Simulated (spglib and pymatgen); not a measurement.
Space group I-42m (No. 121); a = 5.603 Å, b = 5.603 Å, c = 11.875 Å, α = 90.00°, β = 90.00°, γ = 90.00°

```tsv
atom	site	symmetry	x	y	z
Fe	2a	-42m	0.0000	0.0000	0.0000
Ag	4d	-4..	0.0000	0.5000	0.2500
Sn	2b	-42m	0.0000	0.0000	0.5000
S	8i	..m	0.2345	0.2345	0.1144
```

Task: Describe the stacking of atomic layers parallel to (001) and the surface mesh of an ideal cut.

Result: Surface mesh 5.603 Å × 5.603 Å, angle 90.0°, area 31.39 Å². The stacking repeats (up to a lateral shift) every 5.938 Å. Layers (atoms within 0.1 Å grouped), per mesh:

```json
[
 {"layer": "1", "height (Å)": "0.00", "atoms": "S2", "gap to next (Å)": "1.36"},
 {"layer": "2", "height (Å)": "1.36", "atoms": "Fe Sn", "gap to next (Å)": "1.36"},
 {"layer": "3", "height (Å)": "2.72", "atoms": "S2", "gap to next (Å)": "1.61"},
 {"layer": "4", "height (Å)": "4.33", "atoms": "Ag2", "gap to next (Å)": "1.61"}
]
```

The structure is the DFT-relaxed one (GGA, GGA+U or r2SCAN) of Materials Project entry mp-20002. (spglib and pymatgen; tolerance 0.01 Å.)
